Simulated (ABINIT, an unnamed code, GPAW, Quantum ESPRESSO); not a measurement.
## CsGeI3 (P1, 5 atoms in the cell) computed with different codes at matched settings

Self-consistent single point.

```
CsGeI3
1.0
    4.35337    -4.22419     0.00000
    4.35337     4.22419     0.00000
   -0.32427     0.00000     6.11949
Cs Ge I
1 1 3
Direct
  0.91097   0.90926   0.58999
  0.37135   0.37195   0.13359
  0.41248   0.41361   0.57870
  0.91929   0.40508   0.09373
  0.40991   0.92409   0.09200
```

All programs got the same cell, k-point mesh and kind of occupations (some realise fixed ones as a very narrow smearing) (in the unnamed code's words: kpoints.mp_grid.grid = 2 2 2; scf.occupations.method = fixed); potentials, basis and cutoffs are each program's usual ones.

```csv
code,model,pressure (GPa),largest force (eV/Å),gap on the mesh (eV),cutoff
GPAW,"PBEsol, GPAW PAW datasets PBEsol (made by gpaw-setup)",0.50,0.539,0.941,600 eV
unnamed code,"PBEsol, default PAW files made with PBE",0.43,0.564,0.958,420 eV
Quantum ESPRESSO,"PBEsol, GBRV 1.5 ultrasoft (PBESOL) pseudopotentials",0.43,0.555,0.950,50 Ry
ABINIT,"PBEsol, norm-conserving pseudopotentials (PseudoDojo nc-sr-04 PBEsol standard)",0.41,0.574,0.958,1061 eV
```

Size of the force on each atom (eV/Å): Sizes of forces hide their directions.

| code | Cs1 | Ge2 | I3 | I4 | I5 |
|---|---|---|---|---|---|
| GPAW | 0.004 | 0.539 | 0.146 | 0.216 | 0.175 |
| unnamed code | 0.005 | 0.564 | 0.166 | 0.239 | 0.195 |
| Quantum ESPRESSO | 0.005 | 0.555 | 0.161 | 0.233 | 0.190 |
| ABINIT | 0.005 | 0.574 | 0.171 | 0.243 | 0.199 |

Gaps are read on the mesh.

The spread over the programs that give each value: pressure within 0.09 GPa; largest force within 0.035 eV/Å; gap on the mesh within 0.017 eV.

The starting cell comes from a database of computed structures (which also holds hypothetical and non-ambient phases and stackings), without a prior relaxation at this level. Its atoms were displaced at random from the sites of space group no. 8. On the unnamed code's run: Spin-orbit coupling is off.

Problem. Why do the programs differ, and what cannot be compared?

Solution. Differences of this kind can come from the potentials, where these differ, and from what each basis and cutoff leave unconverged. The valence holds different numbers of electrons (GPAW 34, the unnamed code 74, Quantum ESPRESSO 44, ABINIT 44). The zero of total energies and Fermi levels follows the potentials and each program's conventions, so they are not compared here. The unnamed code's pressure is given at a fixed set of plane waves, as the other plane-wave codes print theirs.

The shared mesh is coarse (it stands for a supercell whose shortest vector is 12 Å), so the values are not converged in it.

Keys are those of the unnamed code.
